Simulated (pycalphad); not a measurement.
All values are pycalphad results on the COST 507 light-alloy database (1999) (1 atm), not direct measurements. These are 1990s assessments: newer ones move some temperatures and phases. Amounts are mole fractions of atoms.

**Question.** Give the equilibrium state of W-11.6Ti (at.%) at 3100 K.

**Answer.** bcc, fraction 0.983, with 10.8 Ti at.%; liquid, fraction 0.017, with 54.2 Ti at.%.
